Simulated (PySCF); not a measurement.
Gas-phase reaction: Ge(OH)₄ + 4 H₂ ⇌ GeH₄ + 4 H₂O

Method: PySCF energies plus ideal-gas RRHO corrections (1 bar). † marks an energy on the PBE0/def2-TZVP geometry and frequencies; other levels use their own. 6-31G* has spherical d functions here. All species are closed-shell singlets. B3LYP is the form with VWN-RPA correlation. Ge: all electrons, no relativistic terms. Ge(OH)₄: computed as isolated molecules; such fragments, hydroxides, amides, oligomers or adducts are transient or little studied in the gas.

HF/def2-TZVP† gives ΔH°(298 K) = 123 kJ.

Task: What do PBE/def2-SVP, B3LYP/6-31G*, ωB97X-V/def2-TZVP† give?

Result: PBE/def2-SVP: 149 kJ; B3LYP/6-31G*: 184 kJ; ωB97X-V/def2-TZVP†: 152 kJ. For scale, ΔH°(298 K) is 123 kJ at this level, 146 kJ at ωB97M-V/def2-TZVP†, and runs from 90 to 222 kJ over the 20 levels computed.
